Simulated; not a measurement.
**How many bands does the GW gap of Si2WN4 (MoSi2N4 type monolayer) need?**

How do accuracy and time trade against each other in G0W0 on Si2WN4 (MoSi2N4 type monolayer)?

Calculated with an electronic-structure code; G0W0 on PBEsol, plane waves, PAW; PAW set soft_1.

## (1) Set-up

The cell holds 7 atoms: 1 W, 4 N and 2 Si. Cell: a = 2.883 Å, b = 2.883 Å, c = 37.100 Å, α = 90.0°, β = 90.0°, γ = 120.0°. It derives from N4Si2W1. Vacuum lies along c.

Structure file:

```xyz
7
Lattice="2.8833 0.0000 0.0000 -1.4417 2.4970 0.0000 0.0000 0.0000 37.1000" Properties=species:S:1:pos:R:3
W     0.0000    0.0000   18.5500
N     0.0000    1.6647   19.7926
N     0.0000    1.6647   17.3074
Si    0.0000    1.6647   21.5278
Si    0.0000    1.6647   15.5722
N     1.4417    0.8323   22.0355
N     1.4417    0.8323   15.0645
```

The structure was relaxed with PBEsol-D3(BJ). The runs that relaxed it are not among those shown. Spin-orbit coupling is left out unless a step names it. The Coulomb interaction is cut off across the vacuum.

## (2) 131 empty bands, screening to 36 eV

G0W0 replaces the xc potential by the self-energy, built once from these orbitals. Only a window of levels is corrected, while the sums run over the empty bands that the input names. This step takes PAW set soft_1 files.

Contents of input.yaml:

```yaml
crystal:
  lattice:
    - [2.8833109625, 0.0, 0.0]
    - [-1.4416554812, 2.4970205405, 0.0]
    - [0.0, 0.0, 37.1]
  atoms:
    - { symbol: W, position: [0.0, 0.0, 0.5] }
    - { symbol: "N", position: [0.3333333333, 0.6666666667, 0.5334937754] }
    - { symbol: "N", position: [0.3333333333, 0.6666666667, 0.4665062246] }
    - { symbol: Si, position: [0.3333333333, 0.6666666667, 0.5802640851] }
    - { symbol: Si, position: [0.3333333333, 0.6666666667, 0.4197359149] }
    - { symbol: "N", position: [0.6666666667, 0.3333333333, 0.5939483431] }
    - { symbol: "N", position: [0.6666666667, 0.3333333333, 0.4060516569] }
  periodic: [true, true, false]
kpoints:
  mp_grid: { grid: [9, 9, 1] }
hamiltonian:
  xc: pbesol
  pseudopotentials: { kind: paw, paw: { folder: soft_1 }, xc_functional: pbe }
scf:
  occupations: { method: fixed }
gw:
  n_empty_bands: 131
  ecut_chi: 36
  qp_bands: [v2, c2]
  qp_kpoints: band_edges
  screening: { model: contour_deformation }
```

The run is started by

```bash
> dft run input.yaml --threads 2 --pin off --max-ram 92160MiB --backend cuda --events-out ev --progress --plain --runs-dir out --devices 1 --max-vram 13GiB
```

Numbers of over 12 decimals in the logs are rounded to 6 here.

The log of the run:

```text
GPUs: using 1 of 1 available (devices: 1).
Engine: dft, x86_64-unknown-linux-gnu
Pseudopotentials: kind: paw
Pseudopotential: W, paw, valence charge 14, recommended cutoff 420 eV (normal), soft_1/W.paw
Pseudopotential: N, paw, valence charge 5, recommended cutoff 420 eV (normal), soft_1/N.paw
Pseudopotential: Si, paw, valence charge 4, recommended cutoff 420 eV (normal), soft_1/Si.paw
Functional definition: PBEsol
  exchange = pbesol_x
  correlation = pbesol_c
device memory: the entry about to start is reckoned to put 1.6 GiB on a device that reports 41.8 GiB free (of which the cap on the GPU budget leaves the run 13.0 GiB)
GPU FFT provider: cuFFT
GPU libraries: cuBLAS 13.8.2, cuFFT 12.4.0, cuSOLVER 12.3.4
Crystal: 7 atoms, lattice volume = 267.108 Å³
Basis set: ecut = 420 eV, 5223 PW (Γ)
Bands: 28, of which v1, the nominal top of the filled ones, is band 21 counted from 1 (20 counted from 0)
Symmetry: 12 space group operations
Space group: P-6m2 (ITA 187), of the structure as read, at distance tolerance 6.4e-5 Å
k-points: 12 of 81 (time reversal used)
Non-local potential: W, projectors of the file, l = 0: 3, l = 1: 2, l = 2: 2, l = 3: 1
Non-local potential: N, projectors of the file, l = 0: 2, l = 1: 2, l = 2: 1
Non-local potential: Si, projectors of the file, l = 0: 2, l = 1: 2, l = 2: 1
PAW form: soft (Blöchl's): semilocal exchange-correlation on the pseudo side does not see the compensation charge
PAW frozen core: W, regenerated for the run's functional, and the local potential with it (the file was generated under x = pbe(κ = 0.804, μ = 0.219515), c = pbe(β = 0.066725))
PAW frozen core: N, regenerated for the run's functional, and the local potential with it (the file was generated under x = pbe(κ = 0.804, μ = 0.219515), c = pbe(β = 0.066725))
PAW frozen core: Si, regenerated for the run's functional, and the local potential with it (the file was generated under x = pbe(κ = 0.804, μ = 0.219515), c = pbe(β = 0.066725))
PAW one-centre angular grid: W, 590 points (default); XC on 64 Gauss nodes
PAW one-centre angular grid: N, 110 points (default); XC on 64 Gauss nodes
PAW one-centre angular grid: Si, 110 points (default); XC on 64 Gauss nodes
Initial density: superposition of atomic densities (neutral atoms: chi_scale 0, normalization atom)
Initial wavefunctions: pseudopotential atomic-orbital guess
GPU buffer pool allocated for 100000 grid points (all kernels)
GPU transforms: local potential and band sums: pruned to the plane-wave sphere, on 20×20×250
Functional: x = pbesol(κ = 0.804, μ = 0.123457), c = pbesol(β = 0.046)
SCF iter   1: F=—  HF=-13029.083981 eV  |F-HF|=—  |Δ(HF+E_count)|=         —  Δρ=9.04e-2  dr2=2.38e1  ethr=3.10e-3  ⟨swp⟩=8.1  Hψ=2329  notcnv=0  defer=54
preconditioner: auto → Resta (q_TF=auto, 2.004 Å⁻¹)  ε∞=1.9  [insulator: Δε(μ)=2.424 eV  Ē_g=13.805 eV  n_scr=22 (ndim 8)  ℏωp=13.2 eV  f_vac=0.710  ε∞_Penn≈1.9  vacuum switching on, ρ_ref=1.4e-2 e/Å³]
SCF iter   2: F=—  HF=-13023.035937 eV  |F-HF|=—  |Δ(HF+E_count)|=    6.05e0  Δρ=4.10e-2  dr2=5.03e0  ethr=3.10e-3  ⟨swp⟩=5.9  Hψ=1459  notcnv=0  defer=57
SCF iter   3: F=—  HF=-13022.187838 eV  |F-HF|=—  |Δ(HF+E_count)|=   8.48e-1  Δρ=1.64e-2  dr2=6.04e-1  ethr=3.10e-3  ⟨swp⟩=4.5  Hψ=938  notcnv=0  defer=53
SCF iter   4: F=—  HF=-13022.076312 eV  |F-HF|=—  |Δ(HF+E_count)|=   1.12e-1  Δρ=7.60e-3  dr2=8.35e-2  ethr=1.44e-3  ⟨swp⟩=2.8  Hψ=532  notcnv=0  defer=58
SCF iter   5: F=—  HF=-13022.075707 eV  |F-HF|=—  |Δ(HF+E_count)|=   6.05e-4  Δρ=1.35e-3  dr2=1.13e-2  ethr=1.99e-4  ⟨swp⟩=2.9  Hψ=596  notcnv=0  defer=60
SCF iter   6: F=—  HF=-13022.073656 eV  |F-HF|=—  |Δ(HF+E_count)|=   2.05e-3  Δρ=3.68e-4  dr2=5.66e-4  ethr=2.68e-5  ⟨swp⟩=4.3  Hψ=782  notcnv=0  defer=60
SCF iter   7: F=—  HF=-13022.073606 eV  |F-HF|=—  |Δ(HF+E_count)|=   5.04e-5  Δρ=1.35e-4  dr2=9.37e-5  ethr=1.35e-6  ⟨swp⟩=3.3  Hψ=775  notcnv=0  defer=60
SCF iter   8: F=—  HF=-13022.073598 eV  |F-HF|=—  |Δ(HF+E_count)|=   7.99e-6  Δρ=5.94e-5  dr2=1.00e-5  ethr=2.23e-7  ⟨swp⟩=3.5  Hψ=701  notcnv=0  defer=60
SCF iter   9: F=—  HF=-13022.073600 eV  |F-HF|=—  |Δ(HF+E_count)|=   2.49e-6  Δρ=2.25e-5  dr2=2.45e-6  ethr=2.39e-8  ⟨swp⟩=3.0  Hψ=680  notcnv=0  defer=60
SCF iter  10: F=-13022.073600 eV  HF=-13022.073600 eV  |F-HF|=2.35e-9  |Δ(HF+E_count)|=   4.71e-7  Δρ=2.82e-6  dr2=1.09e-8  ethr=2.38e-10  ⟨swp⟩=22.2  Hψ=3001  notcnv=0
SCF 1 converged in 10 iterations: F = -13022.073600 eV  dr2 = 1.09e-8
  greatest PAW one-centre occupation: 0.999 electrons in one spin orbital (limit 2), on the W atom at site 0 (counted from 0), in its partial waves of l = 0
device memory: the entry about to start is reckoned to put 1.7 GiB (of the 1.8 GiB reckoned in all, the device holds 0.1 GiB already) on a device that reports 37.7 GiB free (of which the cap on the GPU budget leaves the run 12.9 GiB)
NSCF: frozen V_eff on 12 k-points, pencils in batches of 32, up to order 112
the band table was solved once the SCF had ended and its energy, with any forces and stress, was formed, with the checks that follow a solve (2473 applications of the Hamiltonian). They found nothing against the state; the energy, forces and stress were not computed again (output.eigenvalues in the input reference)
device memory: the entry about to start is reckoned to put 3.1 GiB on a device that reports 38.9 GiB free (of which the cap on the GPU budget leaves the run 13.0 GiB)
NSCF: frozen V_eff on 12 k-points
G₀W₀ screening: q 1/12
[... further progress lines ...]
device memory: the entry about to start is reckoned to put 0.7 GiB on a device that reports 40.4 GiB free (of which the cap on the GPU budget leaves the run 13.0 GiB)
NSCF: frozen V_eff on 1 k-points
SCF converged after 10 iterations
Free energy (F): -13022.073600 eV
Harris-Foulkes:  -13022.073600 eV  (|F-HF|=2.35e-9)
Internal energy: -13022.073600 eV  (E = F + TS)
E sigma→0 (E₀):  -13022.073600 eV
Fermi energy:    -5.179725 eV
--- Per-component energies (eV) ---
  E_band       = -865.017719
  E_kinetic    = 1038.000571
  E_local      = -149350.312715  (includes V_loc(G=0)·N_el)
  E_nonlocal   = 160.198895
  E_hartree    = 74085.454422
  E_xc         = -618.724127
  E_vxc        = -633.726850  (∫ρ·V_xc dr)
  E_paw        = -9940.938880  (= ΣΔE_a)
  E_vpaw       = -250.081522  (= ΣTr[D̂ρ^β])
  E_aug_tail   = 0.003617  (compensation charges beyond the density's cutoff)
  E_ewald      = 71603.847242
  E_core_change = 0.397374  (= ΣΔE_core)
  E_smearing   = -0.000000  (= −TS)
  E_closure    = 0.000000  (closes the sum)
  Σ components = -13022.073600   (vs F -13022.073600, Δ=0.00e0)
--- Band table (eV; the first three rows and the last of 12) ---
  k-point 0: bands = [... 17 lower, -8.0481, -8.0481, -7.8796, -5.1797, -2.2185, -2.2185, -1.5496 (-1.5496°), -1.5496 (-1.5496°), ... 3 higher]
  k-point 1: bands = [... 17 lower, -8.3331, -8.2932, -7.6907, -5.4740, -2.4255, -2.2156, -1.7120, -1.1844 (-1.1844°), ... 3 higher]
  k-point 2: bands = [... 17 lower, -8.8168, -8.6904, -7.7976, -6.2933, -2.2521, -2.1171, -1.5269, -0.4053 (-0.4053°), ... 3 higher]
  k-point 11: bands = [... 17 lower, -8.7036, -8.0502, -7.7520, -5.5258, -3.0878, -0.3878, -0.2161, 0.0349, ... 3 higher]
  ° read free of the cell's end (the report's vacuum.weakly_bound_levels)
--- G₀W₀: contour deformation, 6 samples at zero and on the imaginary axis and 2 off it, 81 q-points, 131 empty bands' worth ---
  eigenvalues of the whole cell's RPA ε∞ on this k-mesh (on a slab, of 1 + 4πα/V) = 1.2050, 2.9633, 2.9633; static W/v taken at q = 0 is 0.517362
  bands read: the sum over 152 bands ends inside a degenerate multiplet in 1 slot, whose members it reads at an even weight; the widest, k=0: bands 152 to 153 (counted from 1) at 1/2 each
  gw.qp_kpoints: band_edges: 9 of 12 stored k-points solved, in 1 pass; an edge of the gap read off the rows below is read off those points alone
    valence top: of the k-points left out ik 7 came nearest to being solved in a further pass, in band 21 (counted from 1, as in the quasiparticle table): it holds the edge there only if its correction is more favourable than any solved in that band by at least 1.255 eV; those differ by 0.270 eV
    conduction bottom: of the k-points left out ik 6 came nearest to being solved in a further pass, in band 22 (counted from 1, as in the quasiparticle table): it holds the edge there only if its correction is more favourable than any solved in that band by at least 0.802 eV; those differ by 0.222 eV
    ik  band        ε_KS         Σx   Σc(E_QP)       V_xc       Z   E_QP_lin       E_QP  E_QP is
     0    20     -7.8796   -21.2294     3.6990   -17.2640  0.7774    -8.1472    -8.1460  root
     0    21     -5.1797   -20.6258     1.3906   -19.5894  0.7883    -4.8269    -4.8256  root
     0    22     -2.2185   -15.1950    -3.3148   -19.9925  0.7825    -0.6895    -0.7359  root
     0    23     -2.2185   -15.1950    -3.3148   -19.9925  0.7825    -0.6895    -0.7359  root
     1    20     -7.6907   -21.7551     3.7096   -17.9210  0.7780    -7.8154    -7.8151  root
     1    21     -5.4740   -20.7607     1.6267   -19.4679  0.7856    -5.1413    -5.1401  root
     1    22     -2.4255   -14.0834    -3.3653   -18.8333  0.7913    -1.0045    -1.0409  root
     1    23     -2.2156   -15.3141    -3.3542   -20.1474  0.7828    -0.6905    -0.7365  root
     2    20     -7.7976   -21.5037     3.7372   -17.5551  0.7758    -8.0098    -8.0091  root
     2    21     -6.2933   -20.3722     1.8821   -18.7478  0.7797    -6.0365    -6.0356  root
     2    22     -2.2521   -14.1960    -3.4466   -19.0305  0.7896    -0.8257    -0.8642  root
     2    23     -2.1171   -15.6419    -3.5306   -20.6503  0.7829    -0.5925    -0.6394  root
     3    20     -7.6884   -21.3805     3.7503   -17.3430  0.7755    -7.9769    -7.9755  root
     3    21     -6.6764   -20.1029     2.0794   -18.1942  0.7791    -6.5061    -6.5056  root
     3    22     -2.1603    -9.1550    -3.9640   -14.4616  0.8075    -0.7842    -0.8176  root
     3    23     -2.0747   -12.0129    -3.7867   -17.1899  0.7952    -0.6451    -0.6845  root
     4    20     -7.4776   -21.5055     3.7951   -17.4004  0.7764    -7.7892    -7.7876  root
     4    21     -6.5347   -20.0831     2.0973   -18.1359  0.7837    -6.3849    -6.3846  root
     4    22     -2.9200    -8.3737    -3.8418   -13.4764  0.8138    -1.6325    -1.6591  root
     4    23     -2.4076    -8.2999    -3.9358   -13.5861  0.8107    -1.0250    -1.0572  root
     5    20     -7.6887   -21.9368     3.7331   -18.1150  0.7772    -7.7776    -7.7774  root
     5    21     -6.0473   -20.6186     1.8431   -19.0611  0.7813    -5.7627    -5.7616  root
     5    22     -2.3975   -14.5306    -3.3446   -19.2669  0.7899    -0.9687    -1.0058  root
     5    23     -2.0680   -15.3275    -3.5223   -20.3153  0.7827    -0.5553    -0.6024  root
[...]
10    20     -7.8040   -21.5375     3.8728   -17.2910  0.7725    -8.1801    -8.1777  root
    10    21     -5.9661   -20.7792     1.8046   -19.3120  0.7852    -5.6301    -5.6288  root
    10    22     -2.4316   -16.9375    -3.1740   -21.5362  0.7835    -0.9662    -1.0069  root
    10    23     -0.8907    -9.4050    -4.2412   -15.0720  0.7935     0.5838     0.5351  root
    11    20     -7.7520   -21.1707     3.6183   -17.1715  0.7748    -8.1354    -8.1329  root
    11    21     -5.5258   -20.7381     1.4819   -19.6759  0.7891    -5.1079    -5.1062  root
    11    22     -3.0878   -16.7196    -2.8099   -20.9079  0.7900    -1.6778    -1.7094  root
    11    23     -0.3878   -15.0701    -4.5286   -21.0308  0.7652     1.1106     1.0443  root
```

Run time: 24 s. Hardware: 1 × NVIDIA H100 80GB HBM3 (shared by 6 runs) with 2 threads of AMD EPYC 7R13 (Zen 3), shared host; peak memory 1.3 GiB; 24 s of CPU time.

In the SCF lines HF is the Harris–Foulkes energy and dr2 the Hartree energy of the density residual, in eV; the loop may stop once dr2 is under the threshold and the program's other checks hold. Hψ counts applications of the Hamiltonian.

This step gave:

| Property | Result |
| --- | --- |
| bands summed | 152 |
| plane waves in the screening matrix | 163 |
| q-points in the mesh | 81 |
| G0W0 gap on the mesh | 3.116 eV |
| k of the valence top | 0, 0, 0 |
| k of the conduction bottom | 0.3333, 0.3333, 0 |
| starting gap on the mesh | 2.092 eV |
| Z at the valence top | 0.7883 |
| Z at the conduction bottom | 0.7900 |
| least direct G0W0 gap on the computed points | 3.397 eV |

The gap on the mesh goes from 2.09 eV to 3.12 eV, a correction of +1.02 eV. Between the two edge states, bare exchange in place of the xc potential would open the gap by 5.22 eV, and correlation takes back 4.20 eV.

## (3) 317 empty bands, screening to 65 eV

Another rung: the empty bands reach about as high as the screening cutoff, so the two stay in balance.

input.yaml: that of step 2 with these lines changed.

```diff
@@ -21,5 +21,6 @@
   occupations: { method: fixed }
+  convergence: { dr2_threshold: 1.0e-10 }
 gw:
-  n_empty_bands: 131
-  ecut_chi: 36
+  n_empty_bands: 317
+  ecut_chi: 65.0
   qp_bands: [v2, c2]
```

The log of the run:

```text
GPUs: using 1 of 1 available (devices: 1).
[...]
GPU FFT provider: cuFFT
GPU libraries: cuBLAS 13.8.2, cuFFT 12.4.0, cuSOLVER 12.3.4
Crystal: 7 atoms, lattice volume = 267.108 Å³
Basis set: ecut = 420 eV, 5223 PW (Γ)
Bands: 28, of which v1, the nominal top of the filled ones, is band 21 counted from 1 (20 counted from 0)
[... 1 set-up line left out ...]
[...]
k-points: 12 of 81 (time reversal used)
[...]
GPU buffer pool allocated for 100000 grid points (all kernels)
[...]
SCF iter   1: F=—  HF=-13029.083981 eV  |F-HF|=—  |Δ(HF+E_count)|=         —  Δρ=9.04e-2  dr2=2.38e1  ethr=3.10e-3  ⟨swp⟩=8.1  Hψ=2329  notcnv=0  defer=54
[...]
SCF iter  13: F=-13022.073600 eV  HF=-13022.073600 eV  |F-HF|=2.91e-11  |Δ(HF+E_count)|=  5.28e-11  Δρ=6.35e-8  dr2=1.05e-11  ethr=1.00e-12  ⟨swp⟩=4.0  Hψ=791  notcnv=0
SCF 1 converged in 13 iterations: F = -13022.073600 eV  dr2 = 1.05e-11
[...]
NSCF: frozen V_eff on 12 k-points, pencils in batches of 32, up to order 112
[...]
NSCF: frozen V_eff on 12 k-points
G₀W₀ screening: q 1/12
[... further progress lines ...]
[...]
SCF converged after 13 iterations
Free energy (F): -13022.073600 eV
[...]
Internal energy: -13022.073600 eV  (E = F + TS)
E sigma→0 (E₀):  -13022.073600 eV
Fermi energy:    -5.179581 eV
[...]
--- Band table (eV; the first three rows and the last of 12) ---
  k-point 0: bands = [... 17 lower, -8.0479, -8.0479, -7.8794, -5.1796, -2.2183, -2.2183, -1.5495 (-1.5495°), -1.5495 (-1.5495°), ... 3 higher]
  k-point 1: bands = [... 17 lower, -8.3330, -8.2930, -7.6906, -5.4739, -2.4254, -2.2155, -1.7118, -1.1842 (-1.1842°), ... 3 higher]
  k-point 2: bands = [... 17 lower, -8.8166, -8.6903, -7.7974, -6.2932, -2.2519, -2.1170, -1.5268, -0.4051 (-0.4051°), ... 3 higher]
  k-point 11: bands = [... 17 lower, -8.7035, -8.0500, -7.7519, -5.5257, -3.0876, -0.3876, -0.2159, 0.0351, ... 3 higher]
  ° read free of the cell's end (the report's vacuum.weakly_bound_levels)
[...]
0    20     -7.8794   -21.2294     3.5256   -17.2640  0.7696    -8.3226    -8.3192  root
     0    21     -5.1796   -20.6258     1.0818   -19.5893  0.7808    -5.1342    -5.1342  root
     0    22     -2.2183   -15.1950    -3.6559   -19.9924  0.7739    -1.0531    -1.0769  root
     0    23     -2.2183   -15.1950    -3.6559   -19.9924  0.7739    -1.0531    -1.0769  root
     1    20     -7.6906   -21.7551     3.5109   -17.9210  0.7696    -8.0153    -8.0137  root
     1    21     -5.4739   -20.7607     1.3108   -19.4679  0.7782    -5.4559    -5.4559  root
     1    22     -2.4254   -14.0834    -3.6648   -18.8333  0.7835    -1.3204    -1.3403  root
     1    23     -2.2155   -15.3141    -3.6987   -20.1474  0.7744    -1.0574    -1.0809  root
[...]
11    20     -7.7519   -21.1707     3.3946   -17.1715  0.7671    -8.3628    -8.3564  root
    11    21     -5.5257   -20.7381     1.1406   -19.6758  0.7809    -5.4474    -5.4473  root
    11    22     -3.0876   -16.7196    -3.1867   -20.9078  0.7826    -2.0717    -2.0861  root
    11    23     -0.3876   -15.0700    -4.8578   -21.0307  0.7589     0.7516     0.7152  root
```

Run time: 53 s. Hardware: 1 × NVIDIA H100 80GB HBM3 (shared by 6 runs) with 2 threads; peak memory 1.7 GiB.

Numbers from this step:

| Quantity | Value |
| --- | --- |
| bands summed | 338 |
| plane waves in the screening matrix | 283 |
| q-points in the mesh | 81 |
| G0W0 gap on the mesh | 3.048 eV |
| k of the valence top | 0, 0, 0 |
| k of the conduction bottom | 0.3333, 0.3333, 0 |
| starting gap on the mesh | 2.092 eV |
| Z at the valence top | 0.7808 |
| Z at the conduction bottom | 0.7826 |
| least direct G0W0 gap on the computed points | 3.361 eV |

Against the run with 9×9×1 mesh, 131 empty bands, screening to 36 eV, PAW set soft_1 files, the gap moves by −0.07 eV.

## (4) Side by side

Times are wall times on 1 × NVIDIA H100 80GB HBM3 (shared by 6 runs) with 2 threads of AMD EPYC 7R13 (Zen 3), shared host, good to a factor of about two.

```csv
mesh,files,frequency,bands summed,cutoff (eV),start (eV),G0W0 (eV),time,host memory (GiB)
9×9×1,PAW set soft_1,contour deformation,152,36,2.092,3.116,24 s,1.3
9×9×1,PAW set soft_1,contour deformation,338,65,2.092,3.048,53 s,1.7
```

How the two edges are built up, in eV (the quasiparticle level is the starting level plus Σx plus Σc less Vxc):

```csv
run,edge,start,Σx,Σc,Vxc,Z,QP
152 bands,valence top,-5.18,-20.63,1.39,-19.59,0.79,-4.83
152 bands,conduction bottom,-3.09,-16.72,-2.81,-20.91,0.79,-1.71
338 bands,valence top,-5.18,-20.63,1.08,-19.59,0.78,-5.13
338 bands,conduction bottom,-3.09,-16.72,-3.19,-20.91,0.78,-2.09
```

## (5) Summary of results

| Property | Result |
| --- | --- |
| 152 bands, 36 eV | 3.116 eV |
| 338 bands, 65 eV | 3.048 eV |
| estimated limit in bands and cutoff | 2.99 eV |
| mesh and start | 9×9×1, PBEsol |

**Reading.** A line in one over the bands through the two rungs gives 2.99 eV, −0.06 eV from the top rung; with two points alone it is an unchecked estimate. The rungs stand 0.12 eV (152 bands) and 0.06 eV (338 bands) from it. From 152 to 338 bands the gap moves by −0.07 eV while the time grows 2.2-fold. Σc changes by −0.31 eV at the valence top and −0.38 eV at the conduction bottom, so the levels themselves move more than the gap between them. The mesh in the plane is coarse for a sheet; gap and any exciton binding can still move on denser ones. The many-body steps are scalar-relativistic: spin-orbit coupling is not in them.

[Paths, hosts, dates, memory and timing lines, banners, echoed tables and standing remarks are left out of the program output.]

[Logs are printed without paths, hosts, clocks, repeated set-up lines and the standing remarks that a program may print on its own settings, such as how far it seeks lower states.]

[Runs of the session that timed out or met a known fault of the program may be left out.]

[Cells called generated may have been cut or substituted from an entry of the Crystallography Open Database or the Materials Project.]

[Hosts, paths, dates, database ids (printed as entryN), source tags and the programs' standing remarks are cut or masked in the printed files.]
